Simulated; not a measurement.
The pair A = PH3 (SMILES P) (first 4 atoms), B = C2H6O (SMILES CCO); geometry from B3LYP-D3(BJ)/def2-TZVP.
(charge 0, multiplicity 1):
```xyz
13

P     -1.22945    -0.43335    -0.01105
H     -1.35323    -0.60552    -1.41685
H     -1.47898     0.95846    -0.06294
H      0.17714    -0.27841    -0.06456
C      0.42236    -1.21700     3.57296
C      0.90643     0.15319     3.13331
O     -0.14360     0.97348     2.62340
H      1.26001    -1.82987     3.91369
H     -0.07655    -1.73167     2.75111
H     -0.28500    -1.13323     4.40296
H      1.41844     0.66189     3.95933
H      1.62126     0.06197     2.31428
H     -0.85017     1.00757     3.27760
```

Correlated levels freeze the cores.

Run with an electronic-structure code.

Total energies (hartree), monomers frozen at their geometry in the pair:

```tsv
structure	HF/aug-cc-pV(D+d)Z	PBE/def2-TZVPPD	MP2/aug-cc-pV(D+d)Z
AB	-496.5826013	-497.8957382	-497.2369475
A in the pair's basis	-342.4777596	-342.9841098	-342.6205153
B in the pair's basis	-154.1054752	-154.9102363	-154.6135752
A	-342.4775596	-342.9840122	-342.6196130
B	-154.1053118	-154.9102052	-154.6129317
```

Question: Work out the interaction energy without and with the counterpoise correction, and the superposition error, for each level.

Answer: 
E(AB) − E(A) − E(B), times 627.509 kcal/mol, with the monomers in their own basis and then in the pair's basis:
- HF/aug-cc-pV(D+d)Z: 0.17 uncorrected, 0.40 corrected; the monomers gain 0.23 kcal/mol from borrowed functions
- PBE/def2-TZVPPD: -0.95 uncorrected, -0.87 corrected; the monomers gain 0.08 kcal/mol from borrowed functions
- MP2/aug-cc-pV(D+d)Z: -2.76 uncorrected, -1.79 corrected; the monomers gain 0.97 kcal/mol from borrowed functions
